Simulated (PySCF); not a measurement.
CH₅AsF₂Si. Atoms are numbered in the order given.

```xyz
10

C      1.5391    -1.7981     0.0000
Si    -0.0657    -0.8633     0.0000
F     -0.9325    -1.3141    -1.2993
F     -0.9325    -1.3141     1.2993
As     0.0208     1.5015     0.0000
H      2.1336    -1.5491    -0.8927
H      1.3463    -2.8833     0.0000
H      2.1336    -1.5491     0.8927
H      1.0850     1.4805     1.1014
H      1.0850     1.4805    -1.1014
```
Charge 0, spin multiplicity 1.

Coordinates come from a B3LYP-D3(BJ)/def2-SVP optimisation. This is a generated structure with no PubChem entry under its InChIKey; it may be hypothetical.

Computed with PySCF with PBE/def2-TZVP.

Atomic charges (e):

| atom | Mulliken | meta-Löwdin |
|---|---|---|
| C1 | -0.46 | -0.63 |
| Si2 | 0.64 | 1.25 |
| F3 | -0.28 | -0.48 |
| F4 | -0.28 | -0.48 |
| As5 | -0.17 | -0.13 |
| H6 | 0.14 | 0.15 |
| H7 | 0.15 | 0.15 |
| H8 | 0.14 | 0.15 |
| H9 | 0.06 | 0.02 |
| H10 | 0.06 | 0.02 |

Computed Mayer and Wiberg (Löwdin basis) orders of the bonds:
```json
[
 {"bond": "C1–Si2", "Mayer": "0.99", "Wiberg": "1.23"},
 {"bond": "Si2–F3", "Mayer": "1.13", "Wiberg": "1.70"},
 {"bond": "Si2–F4", "Mayer": "1.13", "Wiberg": "1.70"},
 {"bond": "Si2–As5", "Mayer": "1.05", "Wiberg": "1.31"},
 {"bond": "C1–H6", "Mayer": "0.94", "Wiberg": "0.89"},
 {"bond": "C1–H7", "Mayer": "0.93", "Wiberg": "0.89"},
 {"bond": "C1–H8", "Mayer": "0.94", "Wiberg": "0.89"},
 {"bond": "As5–H9", "Mayer": "0.94", "Wiberg": "0.97"},
 {"bond": "As5–H10", "Mayer": "0.94", "Wiberg": "0.97"}
]
```
